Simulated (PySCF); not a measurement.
Gas-phase reaction: 3 InH + 3 C₄H₁₀ (isobutane) ⇌ 3 In(CH₃)₃ + C₃H₆ (propylene)

Energies from PySCF, thermal terms from the rigid-rotor harmonic-oscillator model, ideal gas at 1 bar. † marks an energy on the PBE0/def2-TZVP geometry and frequencies; other levels use their own. MP2 freezes the core. All species are closed-shell singlets. In: scalar-relativistic def2 core potential, no spin-orbit coupling. InH: computed as isolated molecules; such fragments, hydroxides, amides, oligomers or adducts are transient or little studied in the gas. MP2 isn't extrapolated to the basis-set limit.

```json
[
 {"level": "BLYP/def2-TZVP†", "ΔH°(298 K), kJ": "[?]"},
 {"level": "HF/def2-TZVP†", "ΔH°(298 K), kJ": "[?]"},
 {"level": "MP2/def2-TZVPP†", "ΔH°(298 K), kJ": "-8"},
 {"level": "PBE/def2-SVP", "ΔH°(298 K), kJ": "141"},
 {"level": "PBE/def2-TZVP†", "ΔH°(298 K), kJ": "53"},
 {"level": "PBE0/def2-TZVP", "ΔH°(298 K), kJ": "61"},
 {"level": "r2SCAN/def2-TZVP†", "ΔH°(298 K), kJ": "25"},
 {"level": "LDA/def2-TZVP†", "ΔH°(298 K), kJ": "[?]"},
 {"level": "ωB97X-V/def2-TZVP†", "ΔH°(298 K), kJ": "[?]"}
]
```

Q: Complete the blanks.

A: 
- BLYP/def2-TZVP†, ΔH°(298 K), kJ: 91
- HF/def2-TZVP†, ΔH°(298 K), kJ: 150
- LDA/def2-TZVP†, ΔH°(298 K), kJ: 39
- ωB97X-V/def2-TZVP†, ΔH°(298 K), kJ: 38
